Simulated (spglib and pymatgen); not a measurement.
SmCoGe₂ in Cmcm

Space group Cmcm (No. 63); a = 4.201 Å, b = 16.504 Å, c = 4.157 Å, α = β = γ = 90.00°

```csv
atom,site,symmetry,x,y,z
Sm,4c,m2m,0.0000,0.1093,0.2500
Co,4c,m2m,0.0000,0.3176,0.2500
Ge,4c,m2m,0.0000,0.4545,0.2500
Ge,4c,m2m,0.0000,0.2503,0.7500
```

The cell is strained by -3 % along [100]; perpendicular directions and fractional coordinates are kept.

Task: What space group results, and how do the sites split?

Result: Orthorhombic, point group mmm (order 8, from 8), Pearson symbol oS16. (No energy is implied.) Sites in one of the equivalent settings:

Space group Cmcm (No. 63); a = 4.075 Å, b = 16.504 Å, c = 4.157 Å, α = β = γ = 90.00°

```
atom  site  symmetry       x       y       z
----  ----  --------  ------  ------  ------
Sm      4c       m2m  0.0000  0.1093  0.2500
Co      4c       m2m  0.0000  0.3176  0.2500
Ge      4c       m2m  0.0000  0.4545  0.2500
Ge      4c       m2m  0.0000  0.2503  0.7500
```

The structure is the DFT-relaxed one (GGA, GGA+U or r2SCAN) of Materials Project entry mp-1078752. Analysis: spglib and pymatgen, 0.01 Å.
